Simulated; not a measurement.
A relaxation of cell and atoms of Sr (Pm-3m, 1 atom in the cell) with the program.

Level of theory: PBEsol, default PAW files made with PBE (plane waves).

```yaml
crystal:
  lattice:
    - [3.97762, 0.00000, 0.00000]
    - [0.00000, 3.97762, 0.00000]
    - [0.00000, 0.00000, 3.97762]
  atoms:
    - { symbol: Sr, position: [0.00000, 0.00000, 0.00000] }
```

Reference input (self-consistent single point, DFT, PBE, plane waves, default PAW files): basis.ecutwfc = 420 eV; kpoints.mp_grid.grid = 6 6 6; hamiltonian.xc = pbe; hamiltonian.pseudopotentials = {kind: paw} (the program's default PAW files); scf.occupations.method = fermi_dirac; scf.occupations.width = 0.1 eV. This run's input differs from it in these lines:

Input for the program:
```diff
@@ -14,3 +14,3 @@
 hamiltonian:
-  xc: pbe
+  xc: pbesol
   pseudopotentials:
@@ -21,2 +21,4 @@
     width: 0.1
+relax:
+  cell: {}
 output:
```

The program printed (abridged):

```
   [... SCF lines of the steps left out ...]
relax step   1: F+E_penalty+E_count = -3491.81494671 eV  Δ(F+E_penalty+E_count) = +0.000e0 eV  max|allowed force component| = 0.000e0 eV/Å  Δτ_max = 0.0000 Å  P = -0.957 GPa  Ω = 62.932 Å³  (6 SCF iters, dr2 threshold 1.00e-7 eV, accepted)
relax step   2: F+E_penalty+E_count = -3491.82590997 eV  Δ(F+E_penalty+E_count) = -1.096e-2 eV  max|allowed force component| = 0.000e0 eV/Å  Δτ_max = 0.0000 Å  P = -0.799 GPa  Ω = 60.941 Å³  energy of the carried Pulay correction = +2.314e-5 eV  (4 [...]
relax step   3: F+E_penalty+E_count = -3491.84274305 eV  Δ(F+E_penalty+E_count) = -1.683e-2 eV  max|allowed force component| = 0.000e0 eV/Å  Δτ_max = 0.0000 Å  P = +0.294 GPa  Ω = 52.548 Å³  energy of the carried Pulay correction = +1.295e-4 eV  (5 [...]
relax step   4: F+E_penalty+E_count = -3491.84423010 eV  Δ(F+E_penalty+E_count) = -1.487e-3 eV  max|allowed force component| = 0.000e0 eV/Å  Δτ_max = 0.0000 Å  P = -0.045 GPa  Ω = 54.567 Å³  energy of the carried Pulay correction = +1.025e-4 eV  (4 [...]
relax step   5: F+E_penalty+E_count = -3491.84415780 eV  Δ(F+E_penalty+E_count) = +7.230e-5 eV  max|allowed force component| = 0.000e0 eV/Å  Δτ_max = 0.0000 Å  P = -0.046 GPa  Ω = 54.567 Å³  stress off target by 4.59e-2 GPa  SCF on the basis [...]
basis re-selected at this cell: Δ(F+E_penalty+E_count) = +7.230e-5 eV, ΔP = -0.001 GPa vs the last step
Stability not checked: this state was not tested for a lower state beside it, because too few of the mixer's solves of this state at the end of the SCF gave a …
Free energy (F): -3491.844158 eV
Internal energy: -3491.802255 eV  (E = F + TS)
E sigma→0 (E₀):  -3491.823207 eV
Entropy (-TS):   -0.041902 eV (-41.902 meV/atom)
Fermi energy:    4.819664 eV
--- Forces (eV/Å), atoms counted from 1 ---
  atom   1  Sr     0.00000000     0.00000000    -0.00000000
   [... lines left out ...]
to start a new deck from the relaxed geometry:
  cell:  # Å, volume = 54.5672 Å³
    - [3.792951678464156, -3.0814879110195774e-33, 1.0271626370065257e-33]
    - [-3.851859888774472e-34, 3.7929516784641555, 0.0]
    - [2.0543252740130515e-33, 0.0, 3.792951678464156]
  atoms:
    - { symbol: Sr, position: [0.0, 0.0, 0.0] }
```

The run converged.  The full log also holds: “iter 5 did not close the SCF: its close was put off for the readings that it lacked (scf_convergence_deferred on its scf_iter line)”.

Summary of the result:
```
Property                                                                                                               Result
-----------------------------------------------  ----------------------------------------------------------------------------
Free energy E − TS (on the zero of these files)                                                                 -3491.8442 eV
Fermi level (on the code's own zero)                                                                                  4.82 eV
Pressure                                                                                                            -0.05 GPa
Final cell                                       a = 3.7930 Å, b = 3.7930 Å, c = 3.7930 Å, α = 90.00°, β = 90.00°, γ = 90.00°
Final volume per atom                                                                                                54.57 Å³
Relaxation steps                                                                                                            5
```

The starting cell was generated: these elements placed on a structure prototype, without a prior relaxation; it need not be a known phase or ordering of this composition. The relaxation keeps the symmetry of its start, so its end need not be a minimum. The program's pressure includes its estimate of the finite-basis (Pulay) stress.
